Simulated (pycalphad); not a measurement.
Source of the numbers: pycalphad with the COST 507 light-alloy database (1999); pressure 1 atm. These are 1990s assessments: newer ones move some temperatures and phases. Amounts are mole fractions of atoms.

### Question
Give the equilibrium state of Mg-1.031Cu-8.335Al (wt.%) at 450 K.

### Answer
```
T = 450.00 K, P = 101325 Pa, N = 1 mol of atoms
G = -16186 J/mol, H = 3579 J/mol, S = 43.92 J/(mol K)  (SER reference)
chemical potentials (J/mol): Mg -15629, Cu -74322, Al -19848
phase             fraction      x(Mg)      x(Cu)      x(Al)
HCP_A3              0.8707     0.9778   4.43e-10     0.0222
ALMG_GAMMA          0.0893     0.5865       none     0.4135
TAU                 0.0401     0.4014     0.0998     0.4987
```

### Question
Give the equilibrium state of Mg-1.031Cu-8.335Al (wt.%) at 875 K.

### Answer
LIQUID, fraction 0.939, with 1.1 Cu, 8.7 Al wt.%; HCP_A3, fraction 0.061, with <0.01 Cu, 2.5 Al wt.%.

Database names, with the compositions (at.%) that they take in these runs: TAU: Al 48-50 Mg 40 Cu 10; ALMG_GAMMA: Mg 59 Al 41. HCP_A3 is hcp. An entry "none" or "no" means that the model of the phase leaves that element out.
